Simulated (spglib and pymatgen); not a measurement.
Simulated powder pattern, Co Kα, λ = 1.79026 Å (kinematic, ideal powder, no thermal factors, no anomalous dispersion; the 14 strongest lines at most, above 1 %, up to 2θ = 90°):

```
2θ (°)  I/Imax (%)
------  ----------
27.79           15
36.35           55
39.92          100
43.03           25
46.93           28
49.15           24
49.33           27
57.40           10
65.10           11
65.56           14
70.31           17
77.19          9.4
79.02           22
82.38           14
```

Q: To which candidate does the pattern belong?
A. Er2Pd2Pb, P4/mbm (No. 127), a = b = 7.7857 Å, c = 3.5918 Å, α = β = γ = 90.00°
B. ErAgSn, P6₃mc (No. 186), a = b = 4.6728 Å, c = 7.3559 Å, α = β = 90.00°, γ = 120.00°
C. PrAgPb, P6₃mc (No. 186), a = b = 4.8754 Å, c = 7.7972 Å, α = β = 90.00°, γ = 120.00°
D. ErAgPb, P-62m (No. 189), a = b = 7.4561 Å, c = 4.4957 Å, α = β = 90.00°, γ = 120.00°

A: D, ErAgPb, P-62m (No. 189), a = b = 7.4561 Å, c = 4.4957 Å, α = β = 90.00°, γ = 120.00°

Other candidates: Er2Pd2Pb, DFT-relaxed, Materials Project mp-31090; PrAgPb, DFT-relaxed, Materials Project mp-19712; ErAgSn, DFT-relaxed, Materials Project mp-569724.

Structure: Materials Project mp-16745, relaxed with DFT. By spglib and pymatgen, symprec 0.01 Å.
